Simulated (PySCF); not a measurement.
Gas-phase reaction: HgCl₂ + 2 F₂ ⇌ HgF₂ + 2 ClF

Method: PySCF energies plus ideal-gas RRHO corrections (1 bar). † marks an energy on the PBE0/def2-TZVP geometry and frequencies. MP2 freezes the core. All species are closed-shell singlets. B3LYP is the form with VWN-RPA correlation. Hg: scalar-relativistic def2 core potential, no spin-orbit coupling. MP2 isn't extrapolated to the basis-set limit; its ΔH°(298 K) is -233.9 kJ in def2-SVP and -272.8 kJ in def2-TZVPP. The harmonic model lacks anharmonicity and excited electronic states, which grow with temperature; levels with a mode under 35 cm⁻¹ are left out. Soft modes under 120 cm⁻¹ make the harmonic entropy rough for HgCl₂.

ΔH° and ΔS° at 298 K: B3LYP/def2-TZVP† -286 kJ, 7 J/K; BLYP/def2-TZVP† -286 kJ, 7 J/K; M06-2X/def2-TZVP† -294 kJ, 7 J/K; MP2/def2-SVP† -234 kJ, 7 J/K; MP2/def2-TZVPP† -273 kJ, 7 J/K.

**Question.** With the heat capacities included, give log10 K (1 bar) at 800, 1400, 1800, 2000, 2500 K from B3LYP/def2-TZVP†, BLYP/def2-TZVP†, M06-2X/def2-TZVP†, MP2/def2-SVP†, MP2/def2-TZVPP†.

**Answer.** 
```
T (K)  B3LYP/def2-TZVP†  BLYP/def2-TZVP†  M06-2X/def2-TZVP†  MP2/def2-SVP†  MP2/def2-TZVPP†
-----  ----------------  ---------------  -----------------  -------------  ---------------
800                19.1             19.0               19.6           15.6             18.2
1400               11.1             11.0               11.3            9.1             10.6
1800                8.7              8.7                8.9            7.2              8.3
2000                7.9              7.9                8.1            6.5              7.5
2500                6.4              6.4                6.5            5.3              6.1
```
